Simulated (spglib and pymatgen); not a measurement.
## Li2MnF6: one structure

A powder of Li2MnF6 is tetragonal.

Simulated powder pattern, Ag Kα, λ = 0.560885 Å (kinematic, ideal powder, no thermal factors, no anomalous dispersion; the 18 strongest lines at most, above 1 %, up to 2θ = 30°):

| 2θ (°) | I/Imax (%) |
|---|---|
| 7.39 | 36 |
| 7.99 | 100 |
| 10.03 | 50 |
| 12.47 | 23 |
| 13.18 | 7.6 |
| 14.98 | 57 |
| 15.89 | 18 |
| 16.32 | 18 |
| 17.92 | 6.3 |
| 19.42 | 42 |
| 20.14 | 21 |
| 20.58 | 6.8 |
| 21.48 | 8.1 |
| 22.29 | 10 |
| 23.76 | 7.6 |
| 24.14 | 25 |
| 24.50 | 6.6 |
| 24.51 | 7.3 |

Problem. Assign Miller indices and find the cell.

Solution. Centring P, a = 4.537 Å, b = 4.537 Å, c = 8.703 Å, α = 90.00°, β = 90.00°, γ = 90.00°. Lines: 7.39° (002), 7.99° (101), 10.03° (110), 12.47° (112), 13.18° (103), 14.98° (113), 15.89° (210), 16.32° (211), 17.92° (114), 19.42° (213), 20.14° (220), 20.58° (204), 21.48° (222), 22.29° (006), 23.76° (312), 24.14° (303), 24.50° (116), 24.51° (215). The structure behind the pattern has space group P4₂/mnm (No. 136); the lines alone need not fix it.

Structure: Materials Project mp-754966, relaxed with DFT. Analysis: spglib and pymatgen, 0.01 Å.
